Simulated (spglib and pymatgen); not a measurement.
```cif
data_La2N2
_chemical_formula_sum 'La2 N2'
_space_group_name_H-M_alt 'P63mc'
_space_group_IT_number 186
_space_group_name_Hall 'P 6c -2c'
_cell_length_a 4.13622
_cell_length_b 4.13622
_cell_length_c 5.92259
_cell_angle_alpha 90.000
_cell_angle_beta 90.000
_cell_angle_gamma 120.000
loop_
_atom_site_label
_atom_site_type_symbol
_atom_site_symmetry_multiplicity
_atom_site_Wyckoff_symbol
_atom_site_fract_x
_atom_site_fract_y
_atom_site_fract_z
_atom_site_occupancy
La1 La 2 b 0.66667 0.33333 0.49755 1
N1 N 2 b 0.33333 0.66667 0.41245 1
```

Task: Describe the stacking of atomic layers parallel to (110) and the surface mesh of an ideal cut.

Result: Surface mesh 5.923 Å × 7.164 Å, angle 90.0°, area 42.43 Å². The stacking repeats (up to a lateral shift) every 2.068 Å. Layers (atoms within 0.1 Å grouped), per mesh:

```
layer  height (Å)   atoms  formal charge  gap to next (Å)
-----  ----------  ------  -------------  ---------------
1            0.00  La2 N2              0             2.07
```

With formal charges La +3, N -3: every layer is neutral, Tasker type I (non-polar).

Structure: Materials Project mp-567290, relaxed with DFT. (spglib and pymatgen; tolerance 0.01 Å.)
